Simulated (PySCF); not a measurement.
Gas-phase reaction: SnH3F + HF → SnH2F2 + H2

Method: PySCF energies plus ideal-gas RRHO corrections (1 bar). † marks an energy on the PBE0/def2-TZVP geometry and frequencies. CCSD(T) freezes the core. All species are closed-shell singlets. B3LYP is the form with VWN-RPA correlation. Sn: scalar-relativistic def2 core potential, no spin-orbit coupling. SnH3F, SnH2F2: computed as isolated molecules; such fragments, hydroxides, amides, oligomers or adducts are transient or little studied in the gas. CCSD(T) isn't extrapolated to the basis-set limit.

CCSD(T)/def2-TZVPP† gives ΔH°(298 K) = -42 kJ.

What do B3LYP/def2-TZVP†, M06-2X/def2-TZVP†, PBE0/def2-SVP† give?

B3LYP/def2-TZVP†: -57 kJ; M06-2X/def2-TZVP†: -70 kJ; PBE0/def2-SVP†: -40 kJ. For scale, ΔH°(298 K) is -42 kJ at this level, -54 kJ at ωB97M-V/def2-TZVP†, and runs from -70 to -40 kJ over the 18 levels computed.
